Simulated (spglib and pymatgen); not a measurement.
```cif
data_Bi4Br4S4
_chemical_formula_sum 'Bi4 S4 Br4'
_space_group_name_H-M_alt 'Pnma'
_space_group_IT_number 62
_space_group_name_Hall '-P 2ac 2n'
_cell_length_a 8.38961
_cell_length_b 4.08533
_cell_length_c 10.01117
_cell_angle_alpha 90.000
_cell_angle_beta 90.000
_cell_angle_gamma 90.000
loop_
_space_group_symop_operation_xyz
  'x, y, z'
  '-x, -y, -z'
  '-x+1/2, -y, z+1/2'
  'x+1/2, y, -z+1/2'
  'x+1/2, -y+1/2, -z+1/2'
  '-x+1/2, y+1/2, z+1/2'
  '-x, y+1/2, -z'
  'x, -y+1/2, z'
loop_
_atom_site_label
_atom_site_type_symbol
_atom_site_symmetry_multiplicity
_atom_site_Wyckoff_symbol
_atom_site_fract_x
_atom_site_fract_y
_atom_site_fract_z
_atom_site_occupancy
Bi1 Bi 4 c 0.12799 0.75000 0.13259 1
S1 S 4 c 0.16527 0.25000 0.95238 1
Br1 Br 4 c 0.48737 0.25000 0.17889 1
```

Question: What layers does a cut along (010) meet, and what is the surface unit cell?

Answer: Surface mesh 8.390 Å × 10.011 Å, angle 90.0°, area 83.99 Å². The stacking repeats (up to a lateral shift) every 4.085 Å. Layers (atoms within 0.1 Å grouped), per mesh:

```tsv
layer	height (Å)	atoms	gap to next (Å)
1	0.00	Bi2 Br2 S2	2.04
2	2.04	Bi2 Br2 S2	2.04
```

Structure: Materials Project mp-23324, relaxed with DFT. By spglib and pymatgen, symprec 0.01 Å.
